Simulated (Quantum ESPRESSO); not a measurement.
# Quantum ESPRESSO run on Sc (P-1, 2 atoms in the cell): self-consistent single point

Method: PBEsol, GBRV 1.5 ultrasoft (PBESOL) pseudopotentials (plane waves; Quantum ESPRESSO 7.5).

The input file:

```fortran
&CONTROL
   calculation = 'scf'
   prefix = 'pwscf'
   outdir = './tmp'
   pseudo_dir = './'
   verbosity = 'high'
   tprnfor = .true.
   tstress = .true.
/
&SYSTEM
   ibrav = 0
   nat = 2
   ntyp = 1
   ecutwfc = 50
   ecutrho = 400
   occupations = 'smearing'
   smearing = 'methfessel-paxton'
   degauss = 0.0073499
   nspin = 2
   starting_magnetization(1) = 0.091
/
&ELECTRONS
   conv_thr = 1.0e-11
   mixing_beta = 0.3
/
ATOMIC_SPECIES
Sc    44.9559  sc_pbesol_v1.uspp.F.UPF
ATOMIC_POSITIONS {crystal}
Sc    0.351775000    0.670344000    0.239942000
Sc    0.648225000    0.329656000    0.760058000
K_POINTS {automatic}
6 6 4  0 0 0
CELL_PARAMETERS {angstrom}
   3.291220000     0.000000000     0.000000000
  -1.645610000     2.850280000     0.000000000
   0.000000000     0.000000000     5.332570000
```

Output (repeated stretches shortened):

```
     Message from routine setup:
     using ibrav=0 with symmetry is DISCOURAGED, use correct ibrav instead
     G-vector sticks info
     --------------------
     sticks:   dense  smooth     PW     G-vecs:    dense   smooth      PW
     Sum        1069     517    163                45665    16017    2731

     bravais-lattice index     =            0
     lattice parameter (alat)  =       6.2195  a.u.
     unit-cell volume          =     337.5807 (a.u.)^3
     number of atoms/cell      =            2
     number of atomic types    =            1
     number of electrons       =        22.00
     number of Kohn-Sham states=           15
     kinetic-energy cutoff     =      50.0000  Ry
     charge density cutoff     =     400.0000  Ry
     scf convergence threshold =      1.0E-11
     mixing beta               =       0.3000
     number of iterations used =            8  plain     mixing
     Exchange-correlation= SLA  PW   PSX  PSC
                           (   1   4  10   8   0   0   0)

     crystal axes: (cart. coord. in units of alat)
               a(1) = (   1.000000   0.000000   0.000000 )
               a(2) = (  -0.500000   0.866025   0.000000 )
               a(3) = (   0.000000   0.000000   1.620241 )

     reciprocal axes: (cart. coord. in units 2 pi/alat)
               b(1) = (  1.000000  0.577350 -0.000000 )
               b(2) = (  0.000000  1.154701  0.000000 )
               b(3) = (  0.000000 -0.000000  0.617192 )

     ./sc_pbesol_v1.uspp.F.UPF
     Pseudo is Ultrasoft + core correction, Zval = 11.0
     Using radial grid of  849 points,  6 beta functions with:
     Q(r) pseudized with  6 coefficients,  rinner =    1.200   1.200   1.200
                                                       1.200   1.200

     atomic species   valence    mass     pseudopotential
     Sc               11.00    44.95590     Sc( 1.00)

     Starting magnetic structure
     atomic species   magnetization
     Sc              0.091

      2 Sym. Ops., with inversion, found

   Cartesian axes

     site n.     atom                  positions (alat units)
         1        Sc     tau(   1) = (   0.0166030   0.5805349   0.3887639  )
         2        Sc     tau(   2) = (   0.4833970   0.2854905   1.2314772  )

   Crystallographic axes

     site n.     atom                  positions (cryst. coord.)
         1        Sc     tau(   1) = (  0.3517750  0.6703440  0.2399420  )
         2        Sc     tau(   2) = (  0.6482250  0.3296560  0.7600580  )

     number of k points=    76  Methfessel-Paxton smearing, width (Ry)=  0.0073
                       cart. coord. in units 2pi/alat
        k(    1) = (   0.0000000   0.0000000   0.0000000), wk =   0.0069444
        k(    2) = (   0.0000000   0.0000000   0.1542980), wk =   0.0138889
        k(    3) = (   0.0000000   0.0000000  -0.3085960), wk =   0.0069444
   [... 73 lines left out ...]

     Dense  grid:    45665 G-vectors     FFT dimensions: (  40,  40,  72)

     Smooth grid:    16017 G-vectors     FFT dimensions: (  27,  27,  45)

     Initial potential from superposition of free atoms

     starting charge      21.9955, renormalised to      22.0000
     Self-consistent Calculation

     iteration #  1     ecut=    50.00 Ry     beta= 0.30
     Davidson diagonalization with overlap

---- Real-time Memory Report at c_bands before calling an iterative solver
           194 MiB given to the printing process from OS
           111 MiB allocation reported by mallinfo(arena+hblkhd)
------------------
     ethr =  1.00E-02,  avg # of iterations =  2.0

     Threshold (ethr) on eigenvalues was too large:
     Diagonalizing with lowered threshold

     Davidson diagonalization with overlap

---- Real-time Memory Report at c_bands before calling an iterative solver
           270 MiB given to the printing process from OS
           123 MiB allocation reported by mallinfo(arena+hblkhd)
------------------
     ethr =  1.73E-04,  avg # of iterations =  2.4

     total energy              =    -188.46906214 Ry
     estimated scf accuracy    <       0.04359877 Ry

     total magnetization       =     1.05 Bohr mag/cell
     absolute magnetization    =     1.05 Bohr mag/cell

   [... lines left out ...]

---- Real-time Memory Report at c_bands before calling an iterative solver
           291 MiB given to the printing process from OS
           145 MiB allocation reported by mallinfo(arena+hblkhd)
------------------
     ethr =  2.08E-13,  avg # of iterations =  4.2

     total energy              =    -188.48223167 Ry
     estimated scf accuracy    <          1.6E-11 Ry

     total magnetization       =    -0.00 Bohr mag/cell
     absolute magnetization    =     0.00 Bohr mag/cell

     iteration # 29     ecut=    50.00 Ry     beta= 0.30
     Davidson diagonalization with overlap

---- Real-time Memory Report at c_bands before calling an iterative solver
           291 MiB given to the printing process from OS
           145 MiB allocation reported by mallinfo(arena+hblkhd)
------------------
     ethr =  1.00E-13,  avg # of iterations =  4.5

     Magnetic moment per site  (integrated on atomic sphere of radius R)
     atom   1 (R=0.393)  charge=  9.5452  magn=  0.0000
     atom   2 (R=0.393)  charge=  9.5452  magn=  0.0000
     End of self-consistent calculation

 ------ SPIN UP ------------

          k = 0.0000 0.0000 0.0000 (  1985 PWs)   bands (ev):

   -40.2920 -40.2302 -19.1745 -18.8664 -18.8487 -18.8074 -18.7985 -18.7764
     3.8592   7.2571   9.2717  10.5210  10.5775  10.5904  10.9051

     occupation numbers
     1.0000   1.0000   1.0000   1.0000   1.0000   1.0000   1.0000   1.0000
     1.0000   1.0000  -0.0001  -0.0000  -0.0000  -0.0000  -0.0000

          k = 0.0000 0.0000 0.1543 (  1985 PWs)   bands (ev):

   -40.2841 -40.2382 -19.1212 -18.8582 -18.8451 -18.8316 -18.8119 -18.8071
     4.2477   6.6188   9.3143  10.3729  10.4571  10.4898  10.7293

     occupation numbers
     1.0000   1.0000   1.0000   1.0000   1.0000   1.0000   1.0000   1.0000
     1.0000   1.0000  -0.0000  -0.0000  -0.0000  -0.0000  -0.0000

   [... 74 blocks of this kind left out ...]

 ------ SPIN DOWN ----------

          k = 0.0000 0.0000 0.0000 (  1985 PWs)   bands (ev):

   -40.2920 -40.2301 -19.1745 -18.8663 -18.8487 -18.8074 -18.7985 -18.7764
     3.8592   7.2572   9.2718  10.5210  10.5775  10.5904  10.9044

     occupation numbers
     1.0000   1.0000   1.0000   1.0000   1.0000   1.0000   1.0000   1.0000
     1.0000   1.0000  -0.0001  -0.0000  -0.0000  -0.0000  -0.0000

          k = 0.0000 0.0000 0.1543 (  1985 PWs)   bands (ev):

   -40.2841 -40.2382 -19.1212 -18.8582 -18.8451 -18.8316 -18.8119 -18.8071
     4.2478   6.6189   9.3143  10.3729  10.4571  10.4898  10.7294

     occupation numbers
     1.0000   1.0000   1.0000   1.0000   1.0000   1.0000   1.0000   1.0000
     1.0000   1.0000  -0.0000  -0.0000  -0.0000  -0.0000  -0.0000

   [... 74 blocks of this kind left out ...]

     the Fermi energy is     8.9727 ev

!    total energy              =    -188.48223167 Ry
     estimated scf accuracy    <          7.0E-12 Ry
     smearing contrib. (-TS)   =       0.00008991 Ry
     internal energy E=F+TS    =    -188.48232158 Ry

     The total energy is F=E-TS. E is the sum of the following terms:
     one-electron contribution =     -78.59641282 Ry
     hartree contribution      =      42.70446636 Ry
     xc contribution           =     -26.29834186 Ry
     ewald contribution        =    -126.29203327 Ry

     total magnetization       =     0.00 Bohr mag/cell
     absolute magnetization    =     0.00 Bohr mag/cell

     convergence has been achieved in  29 iterations

     Forces acting on atoms (cartesian axes, Ry/au):

     atom    1 type  1   force =    -0.00531999   -0.00079849    0.01367221
     atom    2 type  1   force =     0.00531999    0.00079849   -0.01367221

     Total force =     0.020778     Total SCF correction =     0.000003

          total   stress  (Ry/bohr**3)                   (kbar)     P=      -27.52
  -0.00013947  -0.00002934  -0.00001948          -20.52       -4.32       -2.86
  -0.00002934  -0.00012250  -0.00000530           -4.32      -18.02       -0.78
  -0.00001948  -0.00000530  -0.00029925           -2.86       -0.78      -44.02

   JOB DONE.
```

The run converged in 29 iterations.

The starting cell comes from a database of computed structures (which also holds hypothetical and non-ambient phases and stackings), without a prior relaxation at this level. Its atoms were displaced at random from the sites of space group no. 194. The starting moments vanished: the run ended non-magnetic.

Cost on one core of a shared machine: roughly 3 min.
